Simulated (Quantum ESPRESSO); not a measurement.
## Pt1-xIrx: energy of mixing

What does it cost to mix the two end members?

Calculated with Quantum ESPRESSO 7.5, PBEsol, GBRV 1.5 ultrasoft potentials, cutoff 680 eV, Fermi–Dirac smearing 0.05 eV, k-mesh 8×8×8, no spin polarisation, no spin-orbit coupling.

Each composition is one ordered cell of the fcc structure with 8 sites to fill (x is the share of Ir on the Pt sites), chosen so that its near-neighbour pairs are as close to random as the cell allows, with cell and atoms relaxed. The cell at x = 0.125: a = 5.5213 Å, b = 5.5213 Å, c = 5.5213 Å, α = 60.00°, β = 60.00°, γ = 60.00°.

```csv
atom,x,y,z
Pt,0.0000,0.0000,0.5000
Pt,0.0000,0.5000,0.0000
Pt,0.0000,0.5000,0.5000
Pt,0.5000,0.0000,0.0000
Pt,0.5000,0.0000,0.5000
Pt,0.5000,0.5000,0.0000
Pt,0.5000,0.5000,0.5000
Ir,0.0000,0.0000,0.0000
```

| x | formula | space group | mixing energy for each mixed site (meV) |
| --- | --- | --- | --- |
| 0 | Pt | Fm-3m | 0.0 |
| 0.125 | IrPt7 | Fm-3m | 40.2 |
| 0.25 | IrPt3 | Cmmm | 65.6 |
| 0.375 | Ir3Pt5 | R-3m | 79.1 |
| 0.5 | IrPt | Imma | 93.0 |
| 0.625 | Ir5Pt3 | R-3m | 79.6 |
| 0.75 | Ir3Pt | Cmmm | 67.0 |
| 1 | Ir | Fm-3m | 0.0 |

**Question.** Fit the trend and give the value at x = 0.875, a row left out above.

The law is y = (1 − x) y0 + x y1 − b x(1 − x). With w = x(1 − x) and δ the distance of each inner row from the straight line, b = −Σδw/Σw².

```
    x       w     δ
0.125  0.1094  40.2
 0.25  0.1875  65.6
0.375  0.2344  79.1
  0.5  0.2500  93.0
0.625  0.2344  79.6
 0.75  0.1875  67.0
```

Σδw = 89.7 and Σw² = 0.2546, so b = −352 meV. At x = 0.875 the law gives 38.5 meV. The run itself gives 40.6 meV, so the estimate misses by 2.1 meV; the fitted rows themselves lie up to 4.9 meV off the law.

The interaction parameter of a regular solution is Ω = −b = 352 meV for each mixed site. It is positive, and Ω/2k_B = 2044 K is the top of the miscibility gap in that model, a rough figure that leaves out vibrations, ordering and substrate strain.

One small ordered cell stands for each composition, so a random alloy may differ.

Measured cost of this study's runs, whether or not they are used above (Quantum ESPRESSO's pw.x, cell relaxation, PBEsol, 8 atoms, k-mesh 8×8×8, cutoff 680.3 eV), on shared hosts:

| formula | hardware | wall time |
| --- | --- | --- |
| Pt | 8 MPI ranks of Arm Neoverse N1 | 4.2 min |
| IrPt7 | 8 MPI ranks of Arm Neoverse V1 | 3.7 min |
| IrPt3 | 8 MPI ranks of Arm Neoverse V2 | 12 min |
| Ir3Pt5 | 8 MPI ranks of Arm Neoverse V2 | 7.3 min |
| IrPt | 8 MPI ranks of Arm Neoverse V1 | 12 min |
| Ir5Pt3 | 8 MPI ranks of Arm Neoverse V1 | 8.7 min |
| Ir3Pt | 8 MPI ranks of Arm Neoverse V2 | 9.8 min |
| Ir7Pt | 8 MPI ranks of Arm Neoverse V2 | 2.9 min |
| Ir | 8 MPI ranks of Arm Neoverse V1 | 3.7 min |

[Logs are printed without paths, hosts, clocks, repeated set-up lines and the standing remarks that a program may print on its own settings, such as how far it seeks lower states.]
